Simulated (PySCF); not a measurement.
Exercise with solution: oscillator strength and radiative lifetime

C₂H₆AlF₂N, SMILES C[N](C)[Al]([F])[F].

The structure is a stationary point at B3LYP-D3(BJ)/def2-SVP. The structure was generated by enumeration; whether it is a known compound was not checked. The values are those of a single conformer.

TDA-PBE0/def2-SVPD (PySCF) puts the first singlet state with f over 0.02 at 4.71 eV (vertical), with the transition dipole (0.448, 0.000, 0.000) in atomic units.

Task: Find the oscillator strength, the wavelength and the radiative lifetime that this transition would have in vacuum if emission retraced absorption.

Result: 
|μ|² = 0.2007 au, so |μ| = 1.14 D. ΔE = 4.71/27.211 = 0.1731 hartree. f = (2/3) ΔE |μ|² = 0.023 (the program prints 0.023).
λ = 1239.84/4.71 = 263 nm; ν = 37989 cm⁻¹.
Einstein's coefficient A = 0.6670 ν² f s⁻¹ (ν in cm⁻¹) = 2.2e7 s⁻¹, so τ = 1/A = 45 ns. This state is S1. The figure is the radiative limit of this one transition; relaxation, internal conversion, crossing to triplets and a medium change what is measured.
